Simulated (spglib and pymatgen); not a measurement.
**ErLu$_{3}$ in P6₃/mmc**

Space group P6₃/mmc (No. 194); a = b = 7.070 Å, c = 5.465 Å, α = β = 90.00°, γ = 120.00°

```
atom  site  symmetry       x       y       z
----  ----  --------  ------  ------  ------
Er      2d      -6m2  0.6667  0.3333  0.2500
Lu      6h       mm2  0.1662  0.3325  0.2500
```

Q: What layers does a cut along (001) meet, and what is the surface unit cell?

A: Surface mesh 7.070 Å × 7.070 Å, angle 120.0°, area 43.29 Å². The stacking repeats (up to a lateral shift) every 5.465 Å. Layers (atoms within 0.1 Å grouped), per mesh:

```csv
layer,height (Å),atoms,gap to next (Å)
1,0.00,Er Lu3,2.73
2,2.73,Er Lu3,2.73
```

Coordinates from mp-985437 of the Materials Project (computed, not measured). Worked out with spglib and pymatgen to 0.01 Å.
